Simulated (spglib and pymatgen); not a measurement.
```
CELL_PARAMETERS angstrom
      1.83128     1.05729     7.29687
     -1.83128     1.05729     7.29687
      0.00000    -2.11458     7.29687
ATOMIC_POSITIONS crystal
  K  0.50000 0.50000 0.50000
  Ti 0.00000 0.00000 0.00000
  S  0.72948 0.72948 0.72948
  S  0.27052 0.27052 0.27052
```

Q: Write the same structure as an XYZ file.

A: 
```xyz
4
Lattice="1.8313 1.0573 7.2969 -1.8313 1.0573 7.2969 0.0000 -2.1146 7.2969" Properties=species:S:1:pos:R:3 pbc="T T T"
K      0.0000     0.0000    10.9453
Ti     1.8313     1.0573     7.2969
S      0.0000     0.0000    15.9687
S      0.0000     0.0000     5.9219
```

Structure: Materials Project mp-1018051, relaxed with DFT. (spglib and pymatgen; tolerance 0.01 Å.)
